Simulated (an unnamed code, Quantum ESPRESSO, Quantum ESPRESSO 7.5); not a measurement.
# 2H-TaOS, 1 layer: response to a perpendicular field

Aim: how 2H-TaOS, 1 layer screens a field along its normal, and what the field does to its bands.

Main program and level: Quantum ESPRESSO 7.5; plane-wave DFT, PBE, PseudoDojo norm-conserving pseudopotentials (geometry and cross-check by the unnamed code with PAW datasets; geometry under PBE).

Report form: the programs' logs are mostly left out.

**1. The structure**

The cell holds 3 atoms: 1 S, 1 Ta and 1 O. Cell: a = 3.182 Å, b = 3.182 Å, c = 20.068 Å, α = 90.0°, β = 90.0°, γ = 120.0°. It derives from TaOS. Vacuum lies along c.

This sheet is a model structure: its symmetry is held, and its stability is not tested here.

This run has no spin polarisation although its electron count is odd. A spin-polarised state was not tried and may lie lower.

**2. Relaxation with the unnamed code**

A relaxation in the unnamed code fixes the structure of this slab for the runs on it.

input.yaml

```yaml
crystal:
  lattice:
    - [3.18206, 0.0, 0.0]
    - [-1.59103, 2.7557447964, 0.0]
    - [0.0, 0.0, 20.0681768082]
  atoms:
    - { symbol: S, position: [0.3333333333, 0.6666666667, 0.4235561646] }
    - { symbol: Ta, position: [0.0, 0.0, 0.5152332085] }
    - { symbol: O, position: [0.3333333333, 0.6666666667, 0.5764438354] }
kpoints:
  mp_grid: { grid: [12, 12, 1] }
hamiltonian:
  xc: pbe
scf:
  occupations: { method: fermi_dirac, width: 0.05 }
  convergence: { dr2_threshold: 1.0e-08 }
efield:
  axis: 3
  dipole_correction: true
  ramp_position: 0.97
  ramp_width: 0.04
relax:
  f_tol: 0.01
  cell: { fix: [c, alpha, beta] }
output:
  write_potential: true
  write_density: true
  volumetric_format: npy
```

On the command line:

```bash
$ dft run input.yaml --threads 4 --pin off --max-ram 8192MiB --backend cpu --events-out ev --progress --plain --runs-dir out
```

Wall time 6.3 s (4 threads of Arm Neoverse V2, shared host); peak memory 0.45 GiB.

The steps of the relaxation:

```
step  energy less that of the first step (eV)  largest force component (eV/Å)  pressure (GPa)  volume (Å³)
   1                                   0.0000                          2.9793           -4.75       175.98
   2                                  -0.5391                          0.8725           -0.17       174.86
   3                                  -0.5596                          0.0948            0.04       171.85
   4                                  -0.5599                          0.0097           -0.02       172.61
  5*                                  -0.5585                          0.0096           -0.03       172.61
```

Relaxation steps marked * repeat the geometry before them on a plane-wave basis chosen anew for their cell, so energy and pressure can jump there.

```
cell as run  before  after  change
      a (Å)   3.182  3.151  -1.0 %
      b (Å)   3.182  3.151  -1.0 %
```

The atoms that moved most (Å, along periodic axes as changes of fractional coordinates times the final cell, across vacuum about the mean position):

```
atom     dx     dy      dz  length
  S1  0.000  0.000   0.171   0.171
  O3  0.000  0.000  -0.162   0.162
 Ta2  0.000  0.000  -0.009   0.009
```

The relaxed structure:

```xyz
3
Lattice="3.1514 0.0000 0.0000 -1.5757 2.7292 0.0000 0.0000 0.0000 20.0682" Properties=species:S:1:pos:R:3
S     0.0000    1.8195    8.6712
Ta    0.0000    0.0000   10.3310
O     0.0000    1.8195   11.4057
```

Read from the output:

* free energy: -11404.1504 eV
* energy at zero smearing: -11404.1357 eV
* smearing term TS: 0.02941 eV
* Fermi energy: -1.385 eV
* symmetry operations: 6
* work function of the upper face: 5.968 eV
* work function of the lower face: 5.822 eV
* dipole along the normal: -0.006920 e·Å

**3. SCF with pw.x: no field**

The zero-field run is the reference. tefield and dipfield are on already, so that all runs share k-points and boundary.

Level of this step: plane-wave DFT, PBE, PseudoDojo norm-conserving pseudopotentials (Quantum ESPRESSO 7.5).

f0.in

```
&control
  prefix = 'f0'
  outdir = './out'
  pseudo_dir = './pseudo'
  calculation = 'scf'
  tprnfor = .true.
  tefield = .true.
  dipfield = .true.
/
&system
  ibrav = 0
  nat = 3
  ntyp = 3
  ecutwfc = 72
  ecutrho = 288
  occupations = 'smearing'
  smearing = 'fd'
  degauss = 0.004
  edir = 3
  emaxpos = 0.97
  eopreg = 0.04
  eamp = 0.0
/
&electrons
  conv_thr = 1e-09
  mixing_beta = 0.4
  electron_maxstep = 120
  mixing_mode = 'plain'
/
ATOMIC_SPECIES
  S   32.0600  S.dojo-sr-pbe-0.4.1-standard.upf
  Ta  180.9479  Ta.dojo-sr-pbe-0.4.1-standard.upf
  O   15.9990  O.dojo-sr-pbe-0.4.1-standard.upf
CELL_PARAMETERS angstrom
  3.15143943594393 0.00000000000000 -0.00000000000000
  -1.57571971797196 2.72922661001554 -0.00000000000000
  -0.00000000000000 -0.00000000000000 20.06817680820000
ATOMIC_POSITIONS crystal
  S   0.333333333333 0.666666666667 0.432088101186
  Ta  -0.000000000000 -0.000000000000 0.514795725410
  O   0.333333333333 0.666666666667 0.568349381903
K_POINTS automatic
  12 12 1 0 0 0
```

On the command line:

```bash
$ OMP_NUM_THREADS=1 mpirun -n 4 pw.x -nk 4 -in f0.in > f0.out
```

This step gave:

| Property | Result |
| --- | --- |
| free energy | -2524.5930 eV |
| energy at zero smearing | -2524.5760 eV |
| Fermi energy | -1.404 eV |
| dipole along the normal | -0.008182 e·Å |

The run needed 12 iterations to bring the estimated error under 1e-09 Ry; the largest force on any atom, held or free, is 0.06 eV/Å.

**4. Electrostatic potential**

The vacuum level is read from the electrostatic potential (plot_num = 11), averaged over planes.

f0.pot.in

```
&inputpp
  prefix = 'f0'
  outdir = './out'
  filplot = 'f0.pot.dat'
  plot_num = 11
/
```

On the command line:

```bash
$ OMP_NUM_THREADS=1 mpirun -n 4 pp.x -in f0.pot.in > f0.pot.out
```

Numbers from this step:

| Quantity | Value |
| --- | --- |
| work function of the upper face | 5.986 eV |
| slope of the potential above | 8.58e-6 eV/Å |
| upper vacuum line continued to the top atoms, over the Fermi level | 5.986 eV |
| work function of the lower face | 5.814 eV |
| slope of the potential below | -1.08e-5 eV/Å |
| lower vacuum line continued to the bottom atoms, over the Fermi level | 5.814 eV |

The vacuum is flat to 0.1 meV/Å, so its level is well defined. Inside the slab the curve depends on the local part of the pseudopotentials; only the vacuum level has a meaning of its own.

**5. Bands along a path: no field**

A bands run reads the converged density and follows the path given under K_POINTS.

f0.bands.in, as its differences from the input of step 3:

```diff
@@ -1,7 +1,6 @@
 &control
-  prefix = 'f0'
+  prefix = 'f0.bands'
   outdir = './out'
   pseudo_dir = './pseudo'
-  calculation = 'scf'
-  tprnfor = .true.
+  calculation = 'bands'
   tefield = .true.
@@ -22,8 +21,9 @@
   eamp = 0.0
+  nbnd = 18
 /
 &electrons
-  conv_thr = 1e-09
+  conv_thr = 1e-07
   mixing_beta = 0.4
   electron_maxstep = 120
-  mixing_mode = 'plain'
+  mixing_mode = 'local-TF'
 /
@@ -41,3 +41,7 @@
   O   0.333333333333 0.666666666667 0.568349381903
-K_POINTS automatic
-  12 12 1 0 0 0
+K_POINTS crystal_b
+4
+  0.0000000000 0.0000000000 0.0000000000 14
+  0.5000000000 0.0000000000 0.0000000000 14
+  0.3333333333 0.3333333333 0.0000000000 14
+  0.0000000000 0.0000000000 0.0000000000 1
```

On the command line:

```bash
$ cp -r out/f0.save out/f0.bands.save
$ cp out/f0.xml out/f0.bands.xml
$ OMP_NUM_THREADS=1 mpirun -n 4 pw.x -nk 4 -in f0.bands.in > f0.bands.out
```

Band numbers count within the set of bands kept for display. Electronic bands along the path, in eV, zero at the Fermi level; # counts the bands kept:

```
  point     #3     #4     #5     #6     #7    #8    #9   #10
      Γ  -4.97  -2.51  -1.23  -1.23   1.44  3.60  3.60  3.68
halfway  -4.70  -3.45  -2.00  -1.66   0.19  3.10  3.50  4.06
      M  -4.70  -4.53  -1.94  -1.64  -0.19  3.61  4.15  4.27
halfway  -4.59  -4.15  -2.77  -1.97   0.06  3.09  4.20  4.88
      K  -4.44  -4.40  -3.48  -2.07   0.16  2.58  4.38  5.27
halfway  -4.79  -3.48  -2.41  -1.71   0.06  3.10  3.72  4.05
      Γ  -4.97  -2.51  -1.23  -1.23   1.44  3.60  3.60  3.68
```

**6. SCF with pw.x: field 0.1 V/Å**

eamp is the field in Hartree atomic units (1 a.u. = 51.42 V/Å). With dipfield on, it is the field in the vacuum beside an isolated sheet. The run starts from the density of the one before.

f1.in, as its differences from the input of step 3:

```diff
@@ -1,3 +1,3 @@
 &control
-  prefix = 'f0'
+  prefix = 'f1'
   outdir = './out'
@@ -21,3 +21,3 @@
   eopreg = 0.04
-  eamp = 0.0
+  eamp = 0.00194469
 /
@@ -28,2 +28,3 @@
   mixing_mode = 'plain'
+  startingpot = 'file'
 /
```

On the command line:

```bash
$ cp -r out/f0.save out/f1.save
$ OMP_NUM_THREADS=1 mpirun -n 4 pw.x -nk 4 -in f1.in > f1.out
```

Numbers from this step:

```
free energy             : -2524.5931 eV
energy at zero smearing : -2524.5761 eV
dipole along the normal : 0.01195 e·Å
```

The dipole goes from -0.0082 to 0.0120 e Å, 0.2013 e Å per V/Å.

**7. Electrostatic potential**

f1.pot.in

```
&inputpp
  prefix = 'f1'
  outdir = './out'
  filplot = 'f1.pot.dat'
  plot_num = 11
/
```

On the command line:

```bash
$ OMP_NUM_THREADS=1 mpirun -n 4 pp.x -in f1.pot.in > f1.pot.out
```

Numbers from this step:

```
slope of the potential above                                          : 0.1000 eV/Å
upper vacuum line continued to the top atoms, over the Fermi level    : 5.931 eV
slope of the potential below                                          : 0.09999 eV/Å
lower vacuum line continued to the bottom atoms, over the Fermi level : 5.910 eV
```

The slope in the vacuum is 0.100 eV/Å for an applied 0.10 V/Å, as it should be.

**8. SCF with pw.x: field 0.2 V/Å**

f2.in, as its differences from the input of step 6:

```diff
@@ -1,3 +1,3 @@
 &control
-  prefix = 'f1'
+  prefix = 'f2'
   outdir = './out'
@@ -21,3 +21,3 @@
   eopreg = 0.04
-  eamp = 0.00194469
+  eamp = 0.00388938
 /
```

On the command line:

```bash
$ cp -r out/f0.save out/f2.save
$ OMP_NUM_THREADS=1 mpirun -n 4 pw.x -nk 4 -in f2.in > f2.out
```

Hardware: 4 MPI ranks.

Read from the output:

```
free energy             : -2524.5953 eV
energy at zero smearing : -2524.5783 eV
dipole along the normal : 0.03206 e·Å
```

The dipole goes from -0.0082 to 0.0321 e Å, 0.2012 e Å per V/Å.

**9. Potential by pp.x**

f2.pot.in

```
&inputpp
  prefix = 'f2'
  outdir = './out'
  filplot = 'f2.pot.dat'
  plot_num = 11
/
```

On the command line:

```bash
$ OMP_NUM_THREADS=1 mpirun -n 4 pp.x -in f2.pot.in > f2.pot.out
```

Read from the output:

```
slope of the potential above                                          : 0.2000 eV/Å
upper vacuum line continued to the top atoms, over the Fermi level    : 5.878 eV
slope of the potential below                                          : 0.2000 eV/Å
lower vacuum line continued to the bottom atoms, over the Fermi level : 6.006 eV
```

The slope in the vacuum is 0.200 eV/Å for an applied 0.20 V/Å, as it should be.

**10. Band structure: field 0.2 V/Å**

f2.bands.in, as its differences from the input of step 5:

```diff
@@ -1,3 +1,3 @@
 &control
-  prefix = 'f0.bands'
+  prefix = 'f2.bands'
   outdir = './out'
@@ -20,3 +20,3 @@
   eopreg = 0.04
-  eamp = 0.0
+  eamp = 0.00388938
   nbnd = 18
```

On the command line:

```bash
$ cp -r out/f2.save out/f2.bands.save
$ cp out/f2.xml out/f2.bands.xml
$ OMP_NUM_THREADS=1 mpirun -n 4 pw.x -nk 4 -in f2.bands.in > f2.bands.out
```

Band numbers count within the set of bands kept for display. Electronic bands along the path, in eV, zero at the Fermi level; # counts the bands kept:

```
  point     #3     #4     #5     #6     #7    #8    #9   #10
      Γ  -4.95  -2.53  -1.24  -1.24   1.44  3.59  3.59  3.67
halfway  -4.68  -3.47  -2.02  -1.68   0.19  3.09  3.49  4.07
      M  -4.68  -4.51  -1.95  -1.66  -0.19  3.60  4.15  4.26
halfway  -4.58  -4.14  -2.78  -1.99   0.06  3.09  4.18  4.86
      K  -4.43  -4.41  -3.49  -2.08   0.16  2.59  4.36  5.27
halfway  -4.78  -3.48  -2.43  -1.73   0.06  3.08  3.71  4.05
      Γ  -4.95  -2.53  -1.24  -1.24   1.44  3.59  3.59  3.67
```

Upper empty bands that drop with the field can be states of the vacuum, held by the sawtooth; they depend on the cell's width.

**11. Ground state: field 0.4 V/Å**

f3.in, as its differences from the input of step 8:

```diff
@@ -1,3 +1,3 @@
 &control
-  prefix = 'f2'
+  prefix = 'f3'
   outdir = './out'
@@ -21,3 +21,3 @@
   eopreg = 0.04
-  eamp = 0.00388938
+  eamp = 0.00777876
 /
```

On the command line:

```bash
$ cp -r out/f0.save out/f3.save
$ OMP_NUM_THREADS=1 mpirun -n 4 pw.x -nk 4 -in f3.in > f3.out
```

Numbers from this step:

| Item | Value |
| --- | --- |
| free energy | -2524.6058 eV |
| energy at zero smearing | -2524.5886 eV |
| Fermi energy | -1.406 eV |
| dipole along the normal | 0.07245 e·Å |

The dipole goes from -0.0082 to 0.0725 e Å, 0.2016 e Å per V/Å.

**12. Electrostatic potential**

f3.pot.in

```
&inputpp
  prefix = 'f3'
  outdir = './out'
  filplot = 'f3.pot.dat'
  plot_num = 11
/
```

On the command line:

```bash
$ OMP_NUM_THREADS=1 mpirun -n 4 pp.x -in f3.pot.in > f3.pot.out
```

This step gave:

```
slope of the potential above                                          : 0.4000 eV/Å
upper vacuum line continued to the top atoms, over the Fermi level    : 5.773 eV
slope of the potential below                                          : 0.4000 eV/Å
lower vacuum line continued to the bottom atoms, over the Fermi level : 6.203 eV
```

The slope in the vacuum is 0.400 eV/Å for an applied 0.40 V/Å, as it should be.

Each curve counts from the Fermi level of its own run.

The runs together. The potential energy by z:

```
z (Å)  potential at 0 V/Å (eV)  potential at 0.1 V/Å (eV)  potential at 0.2 V/Å (eV)  potential at 0.4 V/Å (eV)
    0                     5.86                       5.48                       5.11                       4.36
    1                     5.81                       5.14                       4.47                       3.13
    2                     5.81                       5.24                       4.67                       3.53
    3                     5.81                       5.34                       4.87                       3.93
    4                     5.81                       5.44                       5.07                       4.33
    5                     5.81                       5.54                       5.27                       4.73
    6                     5.80                       5.63                       5.46                       5.12
    7                     5.56                       5.48                       5.40                       5.25
    8                   -0.315                     -0.335                     -0.355                     -0.394
    9                    -10.1                      -10.1                      -10.1                      -10.1
   10                    -20.8                      -20.8                      -20.8                      -20.8
   11                    -11.6                      -11.6                      -11.6                      -11.6
   12                     2.92                       2.96                       2.99                       3.05
   13                     5.90                       6.01                       6.12                       6.34
   14                     5.98                       6.19                       6.39                       6.81
   15                     5.99                       6.29                       6.60                       7.21
   16                     5.99                       6.39                       6.80                       7.61
   17                     5.99                       6.49                       7.00                       8.01
   18                     5.99                       6.59                       7.20                       8.41
   19                     5.99                       6.69                       7.40                       8.81
```

**13. Band structure: field 0.4 V/Å**

f3.bands.in, as its differences from the input of step 10:

```diff
@@ -1,3 +1,3 @@
 &control
-  prefix = 'f2.bands'
+  prefix = 'f3.bands'
   outdir = './out'
@@ -20,3 +20,3 @@
   eopreg = 0.04
-  eamp = 0.00388938
+  eamp = 0.00777876
   nbnd = 18
```

On the command line:

```bash
$ cp -r out/f3.save out/f3.bands.save
$ cp out/f3.xml out/f3.bands.xml
$ OMP_NUM_THREADS=1 mpirun -n 4 pw.x -nk 4 -in f3.bands.in > f3.bands.out
```

Band numbers count within the set of bands kept for display. Electronic bands along the path, in eV, zero at the Fermi level; # counts the bands kept:

```
  point     #3     #4     #5     #6     #7    #8    #9   #10
      Γ  -4.94  -2.55  -1.25  -1.25   1.43  3.58  3.58  3.67
halfway  -4.67  -3.48  -2.04  -1.69   0.19  3.07  3.49  4.07
      M  -4.67  -4.49  -1.97  -1.67  -0.19  3.59  4.14  4.25
halfway  -4.57  -4.13  -2.79  -2.01   0.06  3.09  4.17  4.85
      K  -4.42  -4.42  -3.50  -2.10   0.15  2.59  4.34  5.27
halfway  -4.77  -3.49  -2.44  -1.75   0.06  3.06  3.70  4.06
      Γ  -4.94  -2.55  -1.25  -1.25   1.43  3.58  3.58  3.67
```

Upper empty bands that drop with the field can be states of the vacuum, held by the sawtooth; they depend on the cell's width.

**14. Density by pp.x**

The density shows how far the electrons spill into the vacuum.

f0.rho.in

```
&inputpp
  prefix = 'f0'
  outdir = './out'
  filplot = 'f0.rho.dat'
  plot_num = 0
/
```

On the command line:

```bash
$ OMP_NUM_THREADS=1 mpirun -n 4 pp.x -in f0.rho.in > f0.rho.out
```

This step gave:

```
electrons by integration : 25.00 e
```

Mean over planes. The valence density, planar mean by z:

```
z (Å)  valence density, planar mean (e/Å³)
    5                               2.4e-5
    6                               5.8e-4
    7                               0.0146
    8                                0.273
    9                                0.495
   10                                0.986
   11                                0.852
   12                                0.238
   13                              0.00561
   14                               1.7e-4
   15                               5.7e-6
```

Valence density in the ca plane at fractional y = 0.667, with atoms of S and O within 0.2 Å of it. It is the smooth field of the valence electrons, not physical close to the nuclei.

Ten steps, logarithmic in the rise over the least value, from '0' (0.0 e/Å³) to '9' (5.1 e/Å³), each cell a mean:
```
00000000000000000123334455432100000000000000
00000000000000000122334455432100000000000000
00000000000000001234554444444210000000000000
00000000000000002356665444677521000000000000
00000000000000012466566445899741000000000000
00000000000000012466466445899741000000000000
00000000000000002356665445787531000000000000
00000000000000001235554444454310000000000000
```
Columns run along c (16.0 Å, from fractional 0.07 to 0.87 of the cell), rows up along a (3.2 Å). Atoms in or near the plane, at fractional coordinates: S at (0.43, 0.33), O at (0.57, 0.33).

The density integrates to 25.000 electrons, as the 25 of the input ask.

**15. Density by pp.x**

f2.rho.in

```
&inputpp
  prefix = 'f2'
  outdir = './out'
  filplot = 'f2.rho.dat'
  plot_num = 0
/
```

On the command line:

```bash
$ OMP_NUM_THREADS=1 mpirun -n 4 pp.x -in f2.rho.in > f2.rho.out
```

[end of part 1 of 2]

[Logs are printed without paths, hosts, clocks, repeated set-up lines and the standing remarks that a program may print on its own settings, such as how far it seeks lower states.]

[Hosts, paths, dates, database ids (printed as entryN), source tags and the programs' standing remarks are cut or masked in the printed files.]

[Maps of the electrostatic potential energy from the unnamed code leave out the sawtooth potential of an applied field or a dipole correction, so their vacuum need not be flat; planar profiles and work functions include it.]
